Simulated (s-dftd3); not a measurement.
H$_{4}$Si$_{2}$, triplet, at a GFN2-xTB geometry (a higher spin typed on purpose: for a closed-shell molecule this is an excited state); s-dftd3 with D3(bj) for bp86.

The s-dftd3 input:
```
$ s-dftd3 mol.xyz --bj bp86 --json dftd3.json --noedisp --grad

# file mol.xyz
6

Si    -1.09817874    -0.02163853    -0.29819293
Si     1.09782891     0.02686587     0.29905466
H     -1.94604439     1.00726785     0.30774828
H     -1.78157350    -1.31187922    -0.20219162
H      1.94062976    -1.06485407    -0.18961699
H      1.79188569     1.29628259     0.07199601
```

### Question
Write the output that s-dftd3 gives for this input, abridged.

### Answer

```
-----------------------------------
 s i m p l e   D F T - D 3  v1.4.0
-----------------------------------

Rational (Becke-Johnson) damping: bp86-D3(BJ)
---------------------
  s6         1.0000
  s8         3.2822
  s9         0.0000
  a1         0.3946
  a2         4.8516
 alp        14.0000
--------------------

Dispersion energy:      -7.9944802806269E-03 Eh

Gradient norm:           5.3176743272353E-04 Eh/a0
--------------------------------------------------
     #    Z           dE/dx      dE/dy      dE/dz
--------------------------------------------------
     1   14 Si   -3.139E-04 -1.997E-05  3.991E-06
     2   14 Si    3.136E-04  2.325E-05 -3.451E-06
     3    1 H    -1.410E-04  2.660E-05 -1.450E-05
     4    1 H    -1.386E-04 -3.968E-05 -2.991E-05
     5    1 H     1.432E-04 -2.882E-05  1.861E-05
     6    1 H     1.366E-04  3.863E-05  2.525E-05
--------------------------------------------------

Virial:
--------------------------------------------------
      component           x          y          z
--------------------------------------------------
          x       3.275E-03  1.505E-04  2.923E-04
          y       1.505E-04  3.036E-04  7.061E-05
          z       2.923E-04  7.061E-05 -4.438E-06
--------------------------------------------------

[Info] JSON dump of results written to 'dftd3.json'
```
